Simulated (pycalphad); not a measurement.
Computed with pycalphad from the COST 507 light-alloy database (1999), at 1 atm. The database dates from 1999; later assessments differ in places, in temperatures and in the compounds included. Phase fractions are per mole of atoms.

### Question
Give the equilibrium state of Al-1.05Cu-7.59Li (at.%) at 840 K.

### Answer
FCC_A1, fraction 0.977, with 0.84 Cu, 7.5 Li at.%; LIQUID, fraction 0.023, with 10.0 Cu, 11.9 Li at.%.

### Question
Give the equilibrium state of Al-1.05Cu-7.59Li (at.%) at 560 K.

### Answer
FCC_A1, fraction 0.889, with 0.01 Cu, 4.3 Li at.%; ALCULI_T2, fraction 0.095, with 11.0 Cu, 32.0 Li at.%; ALLI, fraction 0.016, with no Cu, 46.8 Li at.%.

Database names, with the compositions (at.%) that they take in these runs: ALCULI_T2: Al 57 Li 32 Cu 11; ALLI: Al 53 Li 47. FCC_A1 is fcc. An entry "none" or "no" means that the model of the phase leaves that element out.
